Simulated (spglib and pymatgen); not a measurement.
SbRuS structure problem

SbRuS: monoclinic, a = 6.2549 Å, b = 6.1874 Å, c = 6.2674 Å, α = 90.00°, β = 111.66°, γ = 90.00°.

Task: Compute d for (211) and (102) and their interplanar angle.

Result: d(211) = 2.144 Å, d(102) = 2.288 Å, angle between normals 32.1°; both lie in the zone [2 -3 -1].

Task: Compute d for (2 2 -1) and (0 2 -1) and their interplanar angle.

Result: d(2 2 -1) = 2.189 Å, d(0 2 -1) = 2.732 Å, angle between normals 47.9°; both lie in the zone [012].

Task: Give the spacings of the planes (3 -1 3) and (320) and the angle between them.

Result: d(3 -1 3) = 1.152 Å, d(320) = 1.642 Å, angle between normals 53.8°; both lie in the zone [-2 3 3].

Structure: Materials Project mp-1103434, relaxed with DFT. Analysis: spglib and pymatgen, 0.01 Å.
